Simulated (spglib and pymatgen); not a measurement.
## Li2Sn5 in P4/mbm

Space group P4/mbm (No. 127); a = b = 10.292 Å, c = 3.107 Å, α = β = γ = 90.00°

| atom | site | symmetry | x | y | z |
|---|---|---|---|---|---|
| Li | 4h | m.2m | 0.3238 | 0.1762 | 0.5000 |
| Sn | 8i | m.. | 0.0720 | 0.2063 | 0.0000 |
| Sn | 2d | m.mm | 0.0000 | 0.5000 | 0.0000 |

Q: Expand the sites to the full conventional cell.

A: 14 atoms, in fractional coordinates:

```json
[
 {"atom": "Li", "x": "0.1762", "y": "0.6762", "z": "0.5000"},
 {"atom": "Li", "x": "0.3238", "y": "0.1762", "z": "0.5000"},
 {"atom": "Li", "x": "0.6762", "y": "0.8238", "z": "0.5000"},
 {"atom": "Li", "x": "0.8238", "y": "0.3238", "z": "0.5000"},
 {"atom": "Sn", "x": "0.0720", "y": "0.2063", "z": "0.0000"},
 {"atom": "Sn", "x": "0.2063", "y": "0.9280", "z": "0.0000"},
 {"atom": "Sn", "x": "0.2937", "y": "0.4280", "z": "0.0000"},
 {"atom": "Sn", "x": "0.4280", "y": "0.7063", "z": "0.0000"},
 {"atom": "Sn", "x": "0.5720", "y": "0.2937", "z": "0.0000"},
 {"atom": "Sn", "x": "0.7063", "y": "0.5720", "z": "0.0000"},
 {"atom": "Sn", "x": "0.7937", "y": "0.0720", "z": "0.0000"},
 {"atom": "Sn", "x": "0.9280", "y": "0.7937", "z": "0.0000"},
 {"atom": "Sn", "x": "0.0000", "y": "0.5000", "z": "0.0000"},
 {"atom": "Sn", "x": "0.5000", "y": "0.0000", "z": "0.0000"}
]
```

Structure: Materials Project mp-7924, relaxed with DFT. Worked out with spglib and pymatgen to 0.01 Å.
